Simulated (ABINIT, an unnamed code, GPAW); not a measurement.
## One structure in several programs: CaH₂ (P1, 6 atoms in the cell)

Band-structure calculation.

```
CaH2
1.0
    1.88982    -3.32855     0.00000
    1.88982     3.32855     0.00000
    0.00000     0.00000     5.34597
Ca H
2 4
Cartesian
  1.85153   2.24813   4.01289
  1.92508  -2.20588   1.38260
  1.86663  -2.19651   4.02143
  1.91199   2.12575   1.35772
  1.89566  -0.00628   2.62861
  1.88801   0.03480  -0.03833
```

Shared settings, as the unnamed code writes them: kpoints.mp_grid.grid = 5 5 3; scf.occupations.method = fixed. Potentials and cutoffs stand in the table.

| code | model | gap along the path (eV) | smallest direct gap (eV) | cutoff |
|---|---|---|---|---|
| GPAW | LDA (Perdew-Wang 92), GPAW PAW datasets LDA (gpaw-data 1.0.1) | 0.31 | 2.00 | 850 eV |
| unnamed code | LDA (PW92), PAW files made with PBE | 0.29 | 1.94 | 420 eV |
| ABINIT | LDA (PW92), norm-conserving pseudopotentials (PseudoDojo nc-sr-04 LDA standard) | 0.29 | 1.94 | 37 Ha |

The spread over the programs that give each value: gap along the path within 0.02 eV; smallest direct gap within 0.06 eV.

The starting cell comes from a database of computed structures (which also holds hypothetical and non-ambient phases and stackings), without a prior relaxation at this level. Its atoms were displaced at random from the sites of space group no. 63.

Left out of this page: Quantum ESPRESSO (not drawn, or without a comparable value).

Keys are those of the unnamed code.
